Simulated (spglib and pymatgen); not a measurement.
An unreduced description of a crystal follows.

```
CELL_PARAMETERS angstrom
      0.00000     4.50462    -7.21889
     18.59835     0.00000     7.21889
    -18.59835    -4.50462    -7.21889
ATOMIC_POSITIONS crystal
  Pr 0.87349 0.56832 0.70603
  Pr 0.15837 0.63646 0.49091
  Pr 0.87511 0.06994 0.70765
  Pr 0.15675 0.13484 0.48929
  Rh 0.72895 0.03127 0.06149
  Rh 0.23463 0.03695 0.56717
  Rh 0.31966 0.44385 0.15220
  Rh 0.28766 0.91185 0.12020
  Rh 0.30291 0.17351 0.13545
  Rh 0.71220 0.76093 0.04474
  Rh 0.79723 0.16783 0.62977
  Rh 0.74420 0.29293 0.07674
  Sn 0.93371 0.96610 0.76625
  Sn 0.53073 0.68573 0.86327
  Sn 0.60580 0.50895 0.93834
  Sn 0.54185 0.18238 0.87439
  Sn 0.09815 0.23868 0.43069
  Sn 0.42606 0.69583 0.25860
  Sn 0.91499 0.78270 0.74753
  Sn 0.49001 0.02240 0.32255
  Sn 0.85249 0.65770 0.18503
  Sn 0.13821 0.79321 0.47075
  Sn 0.11687 0.42208 0.44941
  Sn 0.50113 0.51905 0.33367
  Sn 0.17937 0.54708 0.01191
  Sn 0.55944 0.96259 0.89198
  Sn 0.89365 0.41157 0.72619
  Sn 0.47242 0.24219 0.30496
```

Problem. Determine the space group and list the independent atoms.

Solution. Orthorhombic, point group mmm, Pearson symbol oP28; the primitive cell holds 28 atoms. Sites, in one of the equivalent choices of origin:

Space group Pnma (No. 62); a = 18.5983 Å, b = 4.5046 Å, c = 7.2189 Å, α = β = γ = 90.00°

```csv
atom,site,symmetry,x,y,z
Pr,4c,.m.,0.1416,0.7500,0.0008
Sn,4c,.m.,0.1815,0.2500,0.3037
Sn,4c,.m.,0.1959,0.2500,0.7218
Sn,4c,.m.,0.0312,0.2500,0.8678
Sn,4c,.m.,0.0667,0.7500,0.4768
Rh,4c,.m.,0.0341,0.2500,0.2528
Rh,4c,.m.,0.2877,0.2500,0.0160
```

Structure: Materials Project mp-1194179, relaxed with DFT. By spglib and pymatgen, symprec 0.01 Å.
